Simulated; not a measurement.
C2H2 (SMILES [C]=C) moved off its minimum; all values from the program, cores frozen in correlated methods.
(charge 0, multiplicity 1)
```xyz
4

C     -0.3145     0.0873     0.2105
C      0.8654    -0.2706    -0.1247
H     -0.5783     0.8883     0.9128
H     -1.1422    -0.4993     0.0229
```

Forces at PBE/def2-TZVPP (eV/Å):

```
atom      Fx      Fy      Fz
----  ------  ------  ------
C1     0.321   1.644   1.366
C2     1.206  -0.231  -0.410
H3     0.396   0.207  -0.130
H4    -1.923  -1.620  -0.826
```

Question: Give the forces (eV/Å), the total energy and the dipole at CCSD(T)/aug-cc-pVTZ.

Answer: 
```
atom      Fx      Fy      Fz
----  ------  ------  ------
C1    -0.588   1.834   1.713
C2     1.666  -0.358  -0.542
H3     0.568   0.046  -0.319
H4    -1.647  -1.522  -0.852
```
Energy -77.1163 hartree, dipole 2.53 D.

Doubts at one or more of the structures used: a restricted determinant that unrestricted orbitals would lower (CCSD(T)/aug-cc-pVTZ).
